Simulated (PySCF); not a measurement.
Gas-phase reaction: SnF2 + Sn(OH)2 → Sn2O2 + 2 F + H2

Energies from PySCF, thermal terms from the rigid-rotor harmonic-oscillator model, ideal gas at 1 bar. † marks an energy on the PBE0/def2-TZVP geometry and frequencies. CCSD(T) freezes the core. Open shells (unrestricted): F (multiplicity 2); the rest are closed-shell singlets. Spin-orbit splitting is ignored; it lowers the true energy and changes the entropy of F. B3LYP is the form with VWN-RPA correlation. Sn: scalar-relativistic def2 core potential, no spin-orbit coupling. Sn(OH)2, Sn2O2: computed as isolated molecules; such fragments, hydroxides, amides, oligomers or adducts are transient or little studied in the gas. CCSD(T) isn't extrapolated to the basis-set limit. Warning, large T1 diagnostic: Sn2O2 (CCSD(T)/def2-TZVPP†).

```tsv
level	ΔH°(298 K), kJ
B3LYP/def2-TZVP†	816
BLYP/def2-TZVP†	…
CCSD(T)/def2-TZVPP†	781
M06-2X/def2-TZVP†	820
PBE0/def2-QZVP†	…
r2SCAN/def2-TZVP†	811
LDA/def2-TZVP†	…
```

Question: Fill in the missing entries.

Answer: 
- BLYP/def2-TZVP†, ΔH°(298 K), kJ: 836
- PBE0/def2-QZVP†, ΔH°(298 K), kJ: 821
- LDA/def2-TZVP†, ΔH°(298 K), kJ: 983
